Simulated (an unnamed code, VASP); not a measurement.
# SnTe in two plane-wave programs, part 2 of 2

One calculation is typed for both programs; each brings its own data sets. How far apart do they land? The cell is taken from a series of runs on this material, whose earlier steps may have relaxed, scaled, displaced or heated it; both programs get it as it stands.

VASP 6.6.1 and the unnamed code.

So far: The structure; VASP: relaxation of cell and atoms, LDA.

## 3. The unnamed code: relaxation of cell and atoms, LDA

Level of this step: the unnamed code beside VASP: Kohn-Sham DFT, plane waves, LDA (unnamed code).

The unnamed code runs on its PAW soft_1 files.

The same cell, functional (in two slightly different forms), mesh and smearing now go to the unnamed code, which takes its cutoff from its data sets.

input.yaml

```yaml
crystal:
  lattice:
    - [6.2373002349, 0.0, 0.0]
    - [0.0, 6.2373002349, 0.0]
    - [0.0, 0.0, 6.2373002349]
  atoms:
    - { symbol: Sn, position: [0.0, 0.0, 0.0] }
    - { symbol: Sn, position: [0.5, 0.5, 0.0] }
    - { symbol: Sn, position: [0.5, 0.0, 0.5] }
    - { symbol: Sn, position: [0.0, 0.5, 0.5] }
    - { symbol: Te, position: [0.5, 0.5, 0.5] }
    - { symbol: Te, position: [0.0, 0.0, 0.5] }
    - { symbol: Te, position: [0.0, 0.5, 0.0] }
    - { symbol: Te, position: [0.5, 0.0, 0.0] }
kpoints:
  mp_grid: { grid: [6, 6, 6] }
hamiltonian:
  xc: lda
  pseudopotentials: { kind: paw, paw: { folder: soft_1 }, xc_functional: pbe }
scf:
  occupations: { method: gaussian, width: 0.02 }
output:
  forces: true
  stress: true
  eigenvalues: true
relax:
  adjacent_minimum: "off"
  f_tol: 0.001
  max_steps: 60
  cell: { stress_tol: 0.01 }
```

Command:

```sh
dft run input.yaml --threads 8 --pin off --max-ram 16384MiB --backend cpu --events-out ev --progress --plain --runs-dir out
```

Numbers of over 12 decimals in the logs are rounded to 6 here.

Log:

```text
Engine: dft, aarch64-unknown-linux-gnu
Pseudopotentials: kind: paw
Pseudopotential: Sn, paw, valence charge 14, recommended cutoff 420 eV (normal), soft_1/Sn.paw
Pseudopotential: Te, paw, valence charge 16, recommended cutoff 420 eV (normal), soft_1/Te.paw
Functional definition: SPW92
  exchange = slater_x
  correlation = pw_c
Crystal: 8 atoms, lattice volume = 242.655 Å³
Basis set: ecut = 420 eV, 4729 PW (Γ)
Bands: 72, of which v1, the nominal top of the filled ones, is band 60 counted from 1 (59 counted from 0)
Symmetry: 192 space group operations
Space group: Fm-3m (ITA 225), of the structure as read, at distance tolerance 6.2e-5 Å
k-points: 20 of 216
Non-local potential: Sn, projectors of the file, l = 0: 2, l = 1: 2, l = 2: 2, l = 3: 1
Non-local potential: Te, projectors of the file, l = 0: 2, l = 1: 2, l = 2: 2, l = 3: 1
PAW form: soft (Blöchl's): semilocal exchange-correlation on the pseudo side does not see the compensation charge
PAW frozen core: Sn, regenerated for the run's functional, and the local potential with it (the file was generated under x = pbe(κ = 0.804, μ = 0.219515), c = pbe(β = 0.066725))
PAW frozen core: Te, regenerated for the run's functional, and the local potential with it (the file was generated under x = pbe(κ = 0.804, μ = 0.219515), c = pbe(β = 0.066725))
PAW one-centre angular grid: Sn, 590 points (default); XC on 64 Gauss nodes
PAW one-centre angular grid: Te, 590 points (default); XC on 64 Gauss nodes
Initial density: superposition of atomic densities (chi_scale 0.1, normalization cell, long waves kept (reshape's long-wave potential 0.00 eV rms))
Initial wavefunctions: pseudopotential atomic-orbital guess
Functional: x = slater, c = lda
SCF iter   1: F=—  HF=-50829.692245 eV  |F-HF|=—  |Δ(HF+E_count)|=         —  Δρ=1.08e-2  dr2=3.02e-1  ethr=3.10e-3  ⟨swp⟩=7.7  Hψ=6402  notcnv=0
preconditioner: auto → Resta (q_TF=auto, 2.426 Å⁻¹)  ε∞=4.4  [insulator: Δε(μ)=0.190 eV  Ē_g=8.139 eV  σ=0.020 eV  W_gap=1.00  n_scr=56 (ndim 8)  ℏωp=15.1 eV  f_vac=0.000  D(μ)=0.00/eV (n_scr^D=0)  ε∞_Penn≈4.4]
SCF iter   2: F=—  HF=-50829.651447 eV  |F-HF|=—  |Δ(HF+E_count)|=   4.08e-2  Δρ=6.38e-3  dr2=1.09e-1  ethr=2.52e-4  ⟨swp⟩=2.0  Hψ=1770  notcnv=0  defer=116
SCF iter   3: F=—  HF=-50829.638036 eV  |F-HF|=—  |Δ(HF+E_count)|=   1.34e-2  Δρ=1.09e-3  dr2=3.54e-3  ethr=9.07e-5  ⟨swp⟩=2.1  Hψ=1661  notcnv=0  defer=116
SCF iter   4: F=—  HF=-50829.638273 eV  |F-HF|=—  |Δ(HF+E_count)|=   2.37e-4  Δρ=2.51e-4  dr2=2.38e-4  ethr=2.95e-6  ⟨swp⟩=2.4  Hψ=2076  notcnv=0  defer=116
SCF iter   5: F=—  HF=-50829.638308 eV  |F-HF|=—  |Δ(HF+E_count)|=   3.50e-5  Δρ=4.64e-5  dr2=5.50e-6  ethr=1.98e-7  ⟨swp⟩=2.5  Hψ=2064  notcnv=0  defer=116
SCF iter   6: F=—  HF=-50829.638274 eV  |F-HF|=—  |Δ(HF+E_count)|=   3.32e-5  Δρ=8.26e-6  dr2=1.36e-7  ethr=4.58e-9  ⟨swp⟩=2.4  Hψ=2462  notcnv=0  defer=116
SCF iter   7: F=-50829.638274 eV  HF=-50829.638274 eV  |F-HF|=3.74e-9  |Δ(HF+E_count)|=   3.93e-8  Δρ=1.26e-6  dr2=3.96e-9  ethr=8.33e-11  ⟨swp⟩=11.2  Hψ=7060  notcnv=0
SCF 1 converged in 7 iterations: F = -50829.638274 eV  dr2 = 3.96e-9
  greatest PAW one-centre occupation: 0.999 electrons in one spin orbital (limit 2), on the Te atom at site 7 (counted from 0), in its partial waves of l = 2
relax step   1: F+E_penalty+E_count = -50829.63827436 eV  Δ(F+E_penalty+E_count) = +0.000e0 eV  max|allowed force component| = 4.197e-29 eV/Å  Δτ_max = 0.0000 Å  P = -0.007 GPa  Ω = 242.655 Å³  (7 SCF iters, dr2 threshold 1.00e-7 eV, accepted)
Initial density: handed on by an earlier stage of this run
Initial wavefunctions: pseudopotential atomic-orbital guess (no wavefunctions were taken with the density)
iter 1 solved again at ethr=3.91e-7 eV; its pass at ethr=3.10e-3 eV (dr2=4.69e-4 eV) is discarded
SCF iter   1: F=—  HF=-50829.638303 eV  |F-HF|=—  |Δ(HF+E_count)|=         —  Δρ=7.83e-7  dr2=9.81e-10  ethr=3.91e-7  ⟨swp⟩=3.4  Hψ=9742  notcnv=0
eigensolver tolerance schedule: the retry pair's looser diagonalisation over-reported the residual by 478202.50 of it (diagonalisation noise at an unbounded share of the residual, at the tolerance the schedule requests for it); recorded, not acted on — ethr = c·dr2/N_el stays at c = 1.0e-1
preconditioner: auto → Resta (q_TF=auto, 2.426 Å⁻¹)  ε∞=4.5  [insulator: Δε(μ)=0.196 eV  Ē_g=8.099 eV  σ=0.020 eV  W_gap=1.00  n_scr=56 (ndim 8)  ℏωp=15.1 eV  f_vac=0.005  D(μ)=0.00/eV (n_scr^D=0)  ε∞_Penn≈4.5]
SCF iter   2: F=—  HF=-50829.638274 eV  |F-HF|=—  |Δ(HF+E_count)|=   2.89e-5  Δρ=8.80e-7  dr2=2.07e-9  ethr=1.00e-12  ⟨swp⟩=4.7  Hψ=4726  notcnv=0
SCF iter   3: F=—  HF=-50829.638274 eV  |F-HF|=—  |Δ(HF+E_count)|=  5.53e-10  Δρ=4.08e-7  dr2=3.61e-10  ethr=1.00e-12  ⟨swp⟩=3.0  Hψ=2992  notcnv=0
SCF iter   4: F=—  HF=-50829.638274 eV  |F-HF|=—  |Δ(HF+E_count)|=  1.38e-10  Δρ=1.36e-7  dr2=3.69e-11  ethr=1.00e-12  ⟨swp⟩=1.0  Hψ=1440  notcnv=0
SCF iter   5: F=—  HF=-50829.638274 eV  |F-HF|=—  |Δ(HF+E_count)|=  3.64e-11  Δρ=2.62e-8  dr2=3.27e-12  ethr=1.00e-12  ⟨swp⟩=1.0  Hψ=1440  notcnv=0
SCF iter   6: F=-50829.638274 eV  HF=-50829.638274 eV  |F-HF|=0.00e0  |Δ(HF+E_count)|=  1.46e-11  Δρ=2.00e-8  dr2=1.58e-12  ethr=1.00e-12  ⟨swp⟩=6.5  Hψ=5447  notcnv=0
SCF 2 converged in 6 iterations: F = -50829.638274 eV  dr2 = 1.58e-12
relax step   2: F+E_penalty+E_count = -50829.63827436 eV  Δ(F+E_penalty+E_count) = -2.634e-9 eV  max|allowed force component| = 4.352e-29 eV/Å  Δτ_max = 0.0000 Å  P = -0.007 GPa  Ω = 242.655 Å³  stress off target by 6.56e-3 GPa  SCF on the basis re-selected at this cell (its energy is not comparable with the rows above)  (6 SCF iters)
basis re-selected at this cell: Δ(F+E_penalty+E_count) = -2.634e-9 eV, ΔP = +0.000 GPa vs the last step (what re-selecting the basis moved, of the pressure what is left beyond the Pulay correction that the steps carried, after the strain that the cell walked since its last selection, with what the two solves' SCF thresholds leave and, on support functions, any second-order correction that the steps lacked; it is no m [...]
SCF converged after 6 iterations
Free energy (F): -50829.638274 eV
Harris-Foulkes:  -50829.638274 eV  (|F-HF|=0.00e0)
Internal energy: -50829.638274 eV  (E = F + TS)
E sigma→0 (E₀):  -50829.638274 eV
Fermi energy:    9.864055 eV
--- Per-component energies (eV) ---
  E_band       = -1394.611804
  E_kinetic    = 1367.489596
  E_local      = -10581.816870  (includes V_loc(G=0)·N_el)
  E_nonlocal   = 885.585758
  E_hartree    = 5280.304836
  E_xc         = -990.626384
  E_vxc        = -737.571307  (∫ρ·V_xc dr)
  E_paw        = -34972.206556  (= ΣΔE_a)
  E_vpaw       = -2888.910012  (= ΣTr[D̂ρ^β])
  E_aug_tail   = 0.001397  (compensation charges beyond the density's cutoff)
  E_ewald      = -11822.784183
  E_core_change = 4.414133  (= ΣΔE_core)
  E_smearing   = -0.000000  (= −TS)
  E_closure    = -0.000000  (closes the sum)
  Σ components = -50829.638274   (vs F -50829.638274, Δ=0.00e0)
--- Forces (eV/Å), atoms counted from 1 ---
  atom   1  Sn    -0.00000000     0.00000000    -0.00000000
  atom   2  Sn     0.00000000     0.00000000     0.00000000
  atom   3  Sn     0.00000000     0.00000000     0.00000000
  atom   4  Sn    -0.00000000     0.00000000    -0.00000000
  atom   5  Te    -0.00000000    -0.00000000    -0.00000000
  atom   6  Te     0.00000000     0.00000000    -0.00000000
  atom   7  Te    -0.00000000    -0.00000000    -0.00000000
  atom   8  Te    -0.00000000    -0.00000000     0.00000000
  max |Σ_I F_I| component: 2.73e-29 eV/Å
--- Stress (GPa, compression-positive) ---
       -0.006558      -0.000000       0.000000
        0.000000      -0.006558      -0.000000
        0.000000       0.000000      -0.006558
  P = ⅓ Tr σ = -0.0066 GPa (-0.066 kbar)
--- Band table (eV; the first three rows and the last of 20) ---
  k-point 0: bands = [... 56 lower, 5.9741, 7.6411, 7.6411, 7.6411, 11.9252, 11.9252, 11.9252, 13.1946, ... 8 higher]
  k-point 1: bands = [... 56 lower, 6.5784, 7.4912, 7.4912, 8.2768, 12.0198, 12.0578, 12.2915, 12.2915, ... 8 higher]
  k-point 2: bands = [... 56 lower, 7.1221, 7.8997, 7.8997, 9.0769, 10.7249, 11.9661, 11.9661, 12.3027, ... 8 higher]
  k-point 19: bands = [... 56 lower, 9.7658, 9.7658, 9.7658, 9.7658, 9.9623, 9.9623, 9.9623, 9.9623, ... 8 higher]
--- Relaxed structure (1 steps of the walk, 1 accepted, 1 SCFs on fresh bases) ---
  F+E_penalty+E_count = -50829.63827436 eV   max|allowed force component| = 4.352e-29 eV/Å   (the final SCF, on the basis selected at the relaxed cell)
  cell:  # Å, volume = 242.6554 Å³
    - [6.2373002349, 0.0, 0.0]
    - [0.0, 6.2373002349, 0.0]
    - [0.0, 0.0, 6.2373002349]
  atoms:
    - { symbol: Sn, position: [0.0, 0.0, 0.0] }
    - { symbol: Sn, position: [0.5, 0.5, 0.0] }
    - { symbol: Sn, position: [0.5, 0.0, 0.5] }
    - { symbol: Sn, position: [0.0, 0.5, 0.5] }
    - { symbol: Te, position: [0.5, 0.5, 0.5] }
    - { symbol: Te, position: [0.0, 0.0, 0.5] }
    - { symbol: Te, position: [0.0, 0.5, 0.0] }
    - { symbol: Te, position: [0.5, 0.0, 0.0] }
```

Elapsed: 13 s, on 8 threads of Arm Neoverse N1, shared host; peak memory 1.1 GiB.

Reading the cycles: dr2 is the Hartree energy of the density residual (eV), the measure of convergence; HF is the Harris–Foulkes estimate of the energy, which meets the free energy F at convergence.

## 4. Comparison

Known differences besides the potentials themselves: the two LDA forms differ slightly; the data sets hold 120 valence electrons in the unnamed code (on its PAW soft_1 files) and 80 in VASP; the cutoff is 420 eV in the unnamed code and 500 eV in VASP; VASP's log shows a relativistic correction to its local exchange, the unnamed code's none; the unnamed code adds a Pulay correction to the stress that steers its cell, VASP none. Total energies have different zeros and are not compared.

Both answers:

```
                                         quantity  unnamed   VASP  difference
                                      volume (Å³)  242.66  243.04     -0.16 %
edge a after relaxation, in the typed setting (Å)   6.237   6.241     -0.05 %
```

## 5. What came out

| Quantity | Value |
| --- | --- |
| difference in volume (relaxation of cell and atoms, LDA) | -0.16 % |

What this shows: The difference in volume is -0.16 % (relaxation of cell and atoms, LDA), within the 1.2 % picked in this series as the mark of a large difference, as far as the stopping tolerances let one tell. The data sets hold unlike numbers of valence electrons (120 in the unnamed code and 80 in VASP), so part of the differences may come from the potentials. 1 further pair of this series is not shown here. How closely two codes agree says nothing of how well the functional describes the real material.

[Lines on the potential files, build, host, timing and source positions are cut from VASP's logs without a mark.]

[Logs are printed without paths, hosts, clocks, repeated set-up lines and the standing remarks that a program may print on its own settings, such as how far it seeks lower states.]

[Hosts, paths, dates, database ids (printed as entryN), source tags and the programs' standing remarks are cut or masked in the printed files.]

[VASP runs that did not converge can be left out without a line of their own.]
